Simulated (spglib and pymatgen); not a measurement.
**Hf2Bi: one structure**

Space group C2/m (No. 12); a = 10.895 Å, b = 3.851 Å, c = 7.346 Å, α = γ = 90.00°, β = 114.18°

```json
[
 {"atom": "Hf", "site": "4i", "symmetry": "m", "x": "0.1503", "y": "0.0000", "z": "0.0520"},
 {"atom": "Hf", "site": "4i", "symmetry": "m", "x": "0.0180", "y": "0.5000", "z": "0.2729"},
 {"atom": "Bi", "site": "4i", "symmetry": "m", "x": "0.1706", "y": "0.0000", "z": "0.6339"}
]
```

### Question
Which reflections appear in the electron diffraction pattern down [210]?

### Answer
one of each Friedel pair, out to 0.90 1/Å (kinematic intensities, thin crystal, no double diffraction; above 0.5 % of the strongest):

```tsv
hkl	g (1/Å)	d (Å)	I (%)
001	0.149	6.702	1.1
002	0.298	3.351	4.1
003	0.448	2.234	100
006	0.895	1.117	3.3
```

Coordinates from mp-1072744 of the Materials Project (computed, not measured). Analysis: spglib and pymatgen, 0.01 Å.
